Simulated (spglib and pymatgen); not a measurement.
ZrCrCo in Amm2

Space group Amm2 (No. 38); a = 8.3123 Å, b = 4.9999 Å, c = 8.3670 Å, α = β = γ = 90.00°

```
atom  site  symmetry       x       y       z
----  ----  --------  ------  ------  ------
Zr      4c       .m.  0.3164  0.0000  0.6699
Zr      4c       .m.  0.1894  0.0000  0.3358
Cr      2b       mm2  0.5000  0.5000  0.6590
Cr      4d       m..  0.0000  0.2520  0.0861
Cr      2a       mm2  0.0000  0.0000  0.8299
Co      4c       .m.  0.2566  0.0000  0.0060
Co      4e       m..  0.5000  0.2466  0.4080
```

**Question.** Expand the sites to the full conventional cell.

**Answer.** 24 atoms, in fractional coordinates:

```tsv
atom	x	y	z
Zr	0.3164	0.0000	0.6699
Zr	0.3164	0.5000	0.1699
Zr	0.6836	0.0000	0.6699
Zr	0.6836	0.5000	0.1699
Zr	0.1894	0.0000	0.3358
Zr	0.1894	0.5000	0.8358
Zr	0.8106	0.0000	0.3358
Zr	0.8106	0.5000	0.8358
Cr	0.5000	0.0000	0.1590
Cr	0.5000	0.5000	0.6590
Cr	0.0000	0.2480	0.5861
Cr	0.0000	0.2520	0.0861
Cr	0.0000	0.7480	0.0861
Cr	0.0000	0.7520	0.5861
Cr	0.0000	0.0000	0.8299
Cr	0.0000	0.5000	0.3299
Co	0.2566	0.0000	0.0060
Co	0.2566	0.5000	0.5060
Co	0.7434	0.0000	0.0060
Co	0.7434	0.5000	0.5060
Co	0.5000	0.2466	0.4080
Co	0.5000	0.2534	0.9080
Co	0.5000	0.7466	0.9080
Co	0.5000	0.7534	0.4080
```

Structure: Materials Project mp-1215305, relaxed with DFT. By spglib and pymatgen, symprec 0.01 Å.
